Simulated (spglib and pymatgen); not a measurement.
Ba6Re2N6O: one structure

```yaml
crystal:
  lattice:
    - [4.09289, 2.36303, 5.88771]
    - [-4.09289, 2.36303, 5.88771]
    - [0.00000, -4.72606, 5.88771]
  atoms:
    - { symbol: Ba, position: [0.33275, 0.18377, 0.73962] }
    - { symbol: Ba, position: [0.66725, 0.81623, 0.26038] }
    - { symbol: Ba, position: [0.73962, 0.33275, 0.18377] }
    - { symbol: Ba, position: [0.26038, 0.66725, 0.81623] }
    - { symbol: Ba, position: [0.18377, 0.73962, 0.33275] }
    - { symbol: Ba, position: [0.81623, 0.26038, 0.66725] }
    - { symbol: Re, position: [0.24997, 0.24997, 0.24997] }
    - { symbol: Re, position: [0.75003, 0.75003, 0.75003] }
    - { symbol: N, position: [0.23243, 0.03876, 0.48338] }
    - { symbol: N, position: [0.76757, 0.96124, 0.51662] }
    - { symbol: N, position: [0.48338, 0.23243, 0.03876] }
    - { symbol: N, position: [0.51662, 0.76757, 0.96124] }
    - { symbol: N, position: [0.03876, 0.48338, 0.23243] }
    - { symbol: N, position: [0.96124, 0.51662, 0.76757] }
    - { symbol: O, position: [0.50000, 0.50000, 0.50000] }
```

Question: Compute the reciprocal basis b1, b2, b3 (a_i·b_j = 2π δ_ij).

Answer: rows in 1/Å:
```
 0.7676   0.4432   0.3557
-0.7676   0.4432   0.3557
 0.0000  -0.8863   0.3557
```

Zone volume 0.7260 Å⁻³.

Question: How many irreducible k-points remain of a Γ-centred 4×4×4 mesh, with time reversal?

Answer: 14 of 64.

Coordinates from mp-1104571 of the Materials Project (computed, not measured). By spglib and pymatgen, symprec 0.01 Å.
